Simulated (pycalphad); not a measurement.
Computed with pycalphad from the COST 507 light-alloy database (1999), at 1 atm. No gas phase is included, though pure Mg would boil below 1650 K. These are 1990s assessments: newer ones move some temperatures and phases. Not assessed as a whole: an extrapolation from subsystems, which can miss ternary compounds. Kinetics are ignored, which matters at the lower temperatures.

Molar enthalpy of Al-3.676Cr-4.88Mn-1.01Mg (wt.%) in equilibrium (SER reference):

```json
[
 {"T (K)": "1650", "H (kJ/mol)": "49.76", "phases": "liquid"},
 {"T (K)": "1570", "H (kJ/mol)": "47.17", "phases": "liquid"},
 {"T (K)": "1490", "H (kJ/mol)": "44.58", "phases": "liquid"},
 {"T (K)": "1410", "H (kJ/mol)": "42.00", "phases": "liquid"},
 {"T (K)": "1330", "H (kJ/mol)": "39.42", "phases": "liquid"},
 {"T (K)": "1250", "H (kJ/mol)": "36.85", "phases": "liquid"},
 {"T (K)": "1170", "H (kJ/mol)": "34.28", "phases": "liquid"},
 {"T (K)": "1130", "H (kJ/mol)": "33.00", "phases": "liquid"},
 {"T (K)": "1090", "H (kJ/mol)": "30.93", "phases": "liquid + AL11CR2"},
 {"T (K)": "1010", "H (kJ/mol)": "26.90", "phases": "liquid + AL11CR2 + AL4MN"},
 {"T (K)": "930", "H (kJ/mol)": "21.34", "phases": "liquid + AL13CR2 + AL6MN"},
 {"T (K)": "890", "H (kJ/mol)": "12.27", "phases": "fcc + AL6MN + AL13CR2"},
 {"T (K)": "850", "H (kJ/mol)": "10.87", "phases": "fcc + AL6MN + AL13CR2"},
 {"T (K)": "770", "H (kJ/mol)": "8.26", "phases": "fcc + AL6MN + AL13CR2"},
 {"T (K)": "690", "H (kJ/mol)": "5.83", "phases": "fcc + AL6MN + AL13CR2"},
 {"T (K)": "610", "H (kJ/mol)": "3.51", "phases": "fcc + AL6MN + AL13CR2"},
 {"T (K)": "530", "H (kJ/mol)": "1.27", "phases": "fcc + AL13CR2 + AL6MN + AL12MN"},
 {"T (K)": "450", "H (kJ/mol)": "-0.90", "phases": "fcc + AL12MN + AL13CR2"},
 {"T (K)": "370", "H (kJ/mol)": "-3.03", "phases": "fcc + AL12MN + AL13CR2 + ALMG_BETA"}
]
```

Cooling from 1130 K to 890 K, across the freezing range, releases 20.7 kJ/mol, or 736 J/g. The slope is 32 J/(mol K) in the liquid and 35 J/(mol K) just below the solidus, where it includes any heat of precipitation. Liquidus 1113 K, solidus 909 K. Changes were sought between steps of 40 K, so a narrower field can be missed.

Database names, with the compositions (at.%) that they take in these runs: AL11CR2: Al 85 Cr 15; AL4MN: Al 80 Mn 20; AL13CR2: Al 87 Cr 13; AL6MN: Al 86 Mn 14; AL12MN: Al 92 Mn 8; ALMG_BETA: Al 61 Mg 39.
